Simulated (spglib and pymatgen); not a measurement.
A powder of PrIn₅Rh is tetragonal.

Simulated powder pattern, Cu Kα, λ = 1.54184 Å (kinematic, ideal powder, no thermal factors, no anomalous dispersion; the 18 strongest lines at most, above 1 %, up to 2θ = 90°):

```tsv
2θ (°)	I/Imax (%)
18.95	8.2
22.31	4.8
29.43	32
30.31	5.2
35.48	16
36.00	100
38.45	56
45.10	6.7
53.31	19
55.51	19
55.84	4.5
63.06	6.8
64.08	6.9
67.63	9.2
67.92	11
67.96	30
82.39	5.8
87.68	5.5
```

Question: Assign Miller indices and find the cell.

Answer: Centring P, a = b = 4.682 Å, c = 7.591 Å, α = β = γ = 90.00°. Lines: 18.95° (100), 22.31° (101), 29.43° (111), 30.31° (102), 35.48° (003), 36.00° (112), 38.45° (200), 45.10° (113), 53.31° (203), 55.51° (220), 55.84° (114), 63.06° (204), 64.08° (311), 67.63° (223), 67.92° (115), 67.96° (312), 82.39° (400), 87.68° (206). The structure behind the pattern has space group P4/mmm (No. 123); the lines alone need not fix it.

Structure: Materials Project mp-1025283, relaxed with DFT. By spglib and pymatgen, symprec 0.01 Å.
